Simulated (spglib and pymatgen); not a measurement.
## Ce(GeRh)$_{2}$ in I4/mmm

Space group I4/mmm (No. 139); a = b = 4.174 Å, c = 10.454 Å, α = β = γ = 90.00°

| atom | site | symmetry | x | y | z |
|---|---|---|---|---|---|
| Ce | 2a | 4/mmm | 0.0000 | 0.0000 | 0.0000 |
| Ge | 4e | 4mm | 0.0000 | 0.0000 | 0.3748 |
| Rh | 4d | -4m2 | 0.0000 | 0.5000 | 0.2500 |

The cell is strained by +2 % along [110]; perpendicular directions and fractional coordinates are kept.

### Question
Which space group has the crystal after this change?

### Answer
Orthorhombic, point group mmm (order 8, from 16), Pearson symbol oF20. Sites in one of the equivalent settings:

Space group Fmmm (No. 69); a = 5.902 Å, b = 6.020 Å, c = 10.454 Å, α = β = γ = 90.00°

```
atom  site  symmetry       x       y       z
----  ----  --------  ------  ------  ------
Ce      4a       mmm  0.0000  0.0000  0.0000
Ge      8i       mm2  0.0000  0.0000  0.3748
Rh      8f       222  0.2500  0.2500  0.2500
```

Structure: Materials Project mp-5577, relaxed with DFT. By spglib and pymatgen, symprec 0.01 Å.
